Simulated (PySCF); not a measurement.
Gas-phase reaction: 5 SiH2Cl + 2 SiCl2F2 → 3 SiHCl3 + SiHF + 3 SiH2F

Method: PySCF energies (xtb for GFN2) plus ideal-gas RRHO corrections (1 bar). † marks an energy on the PBE0/def2-TZVP geometry and frequencies; other levels use their own. MP2 and CCSD(T) freeze the core. Open shells (unrestricted): SiH2Cl (multiplicity 2), SiH2F (multiplicity 2); the rest are closed-shell singlets. GFN2 has no spin-polarisation term. B3LYP is the form with VWN-RPA correlation. SiH2Cl, SiHF, SiH2F: computed as isolated molecules; such fragments, hydroxides, amides, oligomers or adducts are transient or little studied in the gas. MP2 isn't extrapolated to the basis-set limit; its ΔH°(298 K) is -36.9 kJ in def2-SVP and -46.9 kJ in def2-TZVPP. CCSD(T) isn't extrapolated to the basis-set limit; its ΔH°(298 K) is -41.8 kJ in def2-SVP and -41.3 kJ in def2-TZVPP. The harmonic model lacks anharmonicity and excited electronic states, which grow with temperature; levels with a mode under 35 cm⁻¹ are left out.

ΔH° and ΔS° at 298 K: B3LYP/def2-TZVP† -35 kJ, -25 J/K; CCSD(T)/def2-SVP† -42 kJ, -25 J/K; CCSD(T)/def2-TZVPP† -41 kJ, -25 J/K; GFN2-xTB -195 kJ, -28 J/K; MP2/def2-SVP† -37 kJ, -25 J/K.

Q: With the heat capacities included, give log10 K (1 bar) at 500, 600, 800, 1400, 2000 K from B3LYP/def2-TZVP†, CCSD(T)/def2-SVP†, CCSD(T)/def2-TZVPP†, GFN2-xTB, MP2/def2-SVP†.

A: 
```tsv
T (K)	B3LYP/def2-TZVP†	CCSD(T)/def2-SVP†	CCSD(T)/def2-TZVPP†	GFN2-xTB	MP2/def2-SVP†
500	2.3	3.0	3.0	18.9	2.5
600	1.7	2.3	2.3	15.5	1.9
800	0.9	1.4	1.3	11.3	1.0
1400	-0.1	0.1	0.1	5.8	0.0
2000	-0.5	-0.3	-0.4	3.6	-0.5
```
